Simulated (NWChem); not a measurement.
|  | SMILES | formula | geometry optimised at |
|---|---|---|---|
| A | [Cl][Al]([F])[F] | AlClF2 | PBE0/def2-SVP |
| B | C[NH][GaH2] | CH6GaN | PBE-D3(BJ)/def2-SVP |
| C | C(C1=C[SiH2]O1)#N | C3H3NOSi | PBE-D3(BJ)/def2-SVP |
| D | C#C[SiH2]NC | C3H7NSi | PBE-D3(BJ)/def2-SVP |

Task: Rank by lowest singlet excitation energy, lowest first, as NWChem gives it at B3LYP/6-31G*, full TDDFT. Flexible species stand in one conformer each, which need not be the lowest.

Result: C (4.77 eV), B (5.06 eV), D (5.44 eV), A (6.71 eV)
